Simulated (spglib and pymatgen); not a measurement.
The cell below is in an arbitrary setting: basis, origin, orientation and order of atoms are not standard.

```
CELL_PARAMETERS angstrom
     -4.58454     0.00000     5.46756
      2.29227     3.97033     5.46756
     -4.58454     0.00000     0.00000
ATOMIC_POSITIONS crystal
  Al 0.13187 0.69053 0.34894
  Al 0.99818 0.35720 0.81596
  Nb 0.06503 0.02387 0.08245
  Ti 0.50339 0.35720 0.31075
  Ti 0.62666 0.69053 0.85415
  Ti 0.56503 0.02387 0.58245
```

Task: Determine the space group and list the independent atoms.

Result: Trigonal, point group -3m, Pearson symbol hP6; the primitive cell holds 6 atoms. Sites, in one of the equivalent choices of origin:

Space group P-3m1 (No. 164); a = b = 4.5845 Å, c = 5.4676 Å, α = β = 90.00°, γ = 120.00°

```
atom  site  symmetry       x       y       z
----  ----  --------  ------  ------  ------
Ti      2d       3m.  0.6667  0.3333  0.2717
Ti      1a      -3m.  0.0000  0.0000  0.0000
Al      2d       3m.  0.3333  0.6667  0.2335
Nb      1b      -3m.  0.0000  0.0000  0.5000
```

Coordinates from mp-1208228 of the Materials Project (computed, not measured). By spglib and pymatgen, symprec 0.01 Å.
